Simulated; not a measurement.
The gradient vanishes at this geometry of [Si(Me)4]+.

```xyz
17

C     -0.3937    -1.0159    -1.5000
Si     0.0331    -0.0510     0.1767
C     -0.0467     1.6572    -0.8325
C     -1.3312    -0.1793     1.4164
C      1.7440    -0.4197     0.7695
H     -1.3878    -0.7546    -1.8720
H     -0.3717    -2.0103    -1.0059
H      0.4005    -0.8982    -2.2419
H      0.1916     2.2657     0.0652
H     -1.0529     1.8460    -1.2156
H      0.7346     1.7064    -1.5953
H     -2.3152     0.0541     0.9873
H     -1.3686    -1.1955     1.8416
H     -1.1480     0.5046     2.2610
H      1.7974    -1.4450     1.1707
H      2.4971    -0.3178    -0.0237
H      2.0171     0.2531     1.5986
```
Charge +1, spin multiplicity 2.

Q: Is this stationary point a minimum or a saddle point for PBE/def2-TZVP, unrestricted? Give the evidence from the Hessian.

A: Minimum. Harmonic wavenumbers (cm⁻¹): 49, 87, 125, 128, 153, 153 (the lowest ones). No other multiplicity that converged ends lower. At this point <S²> = 0.75.
